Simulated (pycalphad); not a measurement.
**Effect of Al content in Ti-Al**

Computed with pycalphad from the COST 507 light-alloy database (1999), at 1 atm. These are 1990s assessments: newer ones move some temperatures and phases. Amounts are mole fractions of atoms. Kinetics are ignored, which matters at the lower temperatures.

| alloy | liquidus (K) | first solid | solidus (K) | phases at 1050 K |
|---|---|---|---|---|
| Ti-3.681Al (wt.%) | 1963 | BCC_A2 | 1960 | HCP_A3 1.00 |
| Ti-11.71Al (wt.%) | 1988 | BCC_A2 | 1988 | ALM_D019 0.63, HCP_A3 0.37 |
| Ti-16.1Al (wt.%) | 1984 | BCC_A2 | 1981 | ALM_D019 1.00 |
| Ti-64.35Al (wt.%) | ___ | ___ | ___ | ___ |

### Question
Some entries are withheld; supply them.

### Answer

- Ti-64.35Al (wt.%), liquidus (K): 1641
- Ti-64.35Al (wt.%), first solid: AL3M_D022
- Ti-64.35Al (wt.%), solidus (K): 938
- Ti-64.35Al (wt.%), phases at 1050 K: AL3M_D022 0.95, LIQUID 0.05

Database names, with the compositions (at.%) that they take in these runs: ALM_D019: Ti 74-79 Al 21-26; AL3M_D022: Al 74 Ti 25. BCC_A2 is bcc; HCP_A3 is hcp.
